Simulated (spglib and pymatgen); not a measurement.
**HfPbS₃: one structure**

```cif
data_Hf4Pb4S12
_chemical_formula_sum 'Hf4 Pb4 S12'
_space_group_name_H-M_alt 'Pnma'
_space_group_IT_number 62
_space_group_name_Hall '-P 2ac 2n'
_cell_length_a 9.13466
_cell_length_b 3.76010
_cell_length_c 14.04024
_cell_angle_alpha 90.000
_cell_angle_beta 90.000
_cell_angle_gamma 90.000
loop_
_space_group_symop_operation_xyz
  'x, y, z'
  '-x, -y, -z'
  '-x+1/2, -y, z+1/2'
  'x+1/2, y, -z+1/2'
  'x+1/2, -y+1/2, -z+1/2'
  '-x+1/2, y+1/2, z+1/2'
  '-x, y+1/2, -z'
  'x, -y+1/2, z'
loop_
_atom_site_label
_atom_site_type_symbol
_atom_site_symmetry_multiplicity
_atom_site_Wyckoff_symbol
_atom_site_fract_x
_atom_site_fract_y
_atom_site_fract_z
_atom_site_occupancy
Hf1 Hf 4 c 0.16462 0.25000 0.04924 1
Pb1 Pb 4 c 0.02240 0.25000 0.67365 1
S1 S 4 c 0.01074 0.25000 0.89626 1
S2 S 4 c 0.17212 0.25000 0.49115 1
S3 S 4 c 0.26995 0.25000 0.21304 1
```

Problem. Compute the powder pattern for Cu Kα radiation (λ = 1.54184 Å).

Solution. Simulated powder pattern, Cu Kα, λ = 1.54184 Å (kinematic, ideal powder, no thermal factors, no anomalous dispersion; the 30 strongest lines at most, above 1 %, up to 2θ = 90°):

```csv
2θ (°),d (Å),I/Imax (%),hkl
15.92,5.566,57,(102)
21.33,4.165,100,(103)
23.23,3.828,41,(202)
24.51,3.632,17,(011)
26.41,3.375,29,(111)
27.28,3.269,21,(203)
28.65,3.116,63,(112)
30.03,2.976,31,(301)
30.80,2.903,45,(210)
31.47,2.843,96,(211)
32.16,2.783,18,(204)
33.38,2.684,22,(105)
33.40,2.683,22,(212)
36.37,2.470,15,(114)
37.60,2.392,20,(205)
39.76,2.267,13,(106)
40.08,2.250,50,(015)
41.59,2.172,15,(402)
46.27,1.962,70,(314)
46.79,1.941,12,(116)
47.00,1.933,16,(411)
48.40,1.881,23,(412)
48.42,1.880,26,(020)
53.47,1.714,19,(123)
55.70,1.650,18,(217)
56.81,1.621,13,(504)
58.95,1.567,12,(118)
67.46,1.388,14,(309)
87.30,1.117,15,(329)
88.93,1.101,12,(334)
```

The structure is the DFT-relaxed one (GGA, GGA+U or r2SCAN) of Materials Project entry mp-22147. Analysis: spglib and pymatgen, 0.01 Å.
